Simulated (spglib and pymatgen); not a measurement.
Space group P4/mbm (No. 127); a = 9.369 Å, b = 9.369 Å, c = 3.033 Å, α = 90.00°, β = 90.00°, γ = 90.00°

| atom | site | symmetry | x | y | z |
|---|---|---|---|---|---|
| Sc | 4g | m.2m | 0.1741 | 0.3259 | 0.0000 |
| Fe | 2a | 4/m.. | 0.0000 | 0.0000 | 0.0000 |
| B | 4g | m.2m | 0.3772 | 0.1228 | 0.0000 |
| Ru | 2c | m.mm | 0.0000 | 0.5000 | 0.5000 |
| Rh | 8j | m.. | 0.2148 | 0.0715 | 0.5000 |

Task: How many optical modes are there at Γ, of which symmetry, and which show in IR and Raman spectra?

Result: Point group 4/mmm, 20 atoms in the primitive cell, 60 modes. Γ = 4A1g + 4A2g + 4B1g + 4B2g + 4Eg + 2A1u + 5A2u + 4B1u + B2u + 12Eu. Acoustic: A2u + Eu. IR active: 4A2u + 11Eu. Raman active: 4A1g + 4B1g + 4B2g + 4Eg. Silent: 4A2g + 2A1u + 4B1u + B2u. (Labels as in phonopy's character tables, standard setting.)

Structure: Materials Project mp-1219428, relaxed with DFT. Worked out with spglib and pymatgen to 0.01 Å.
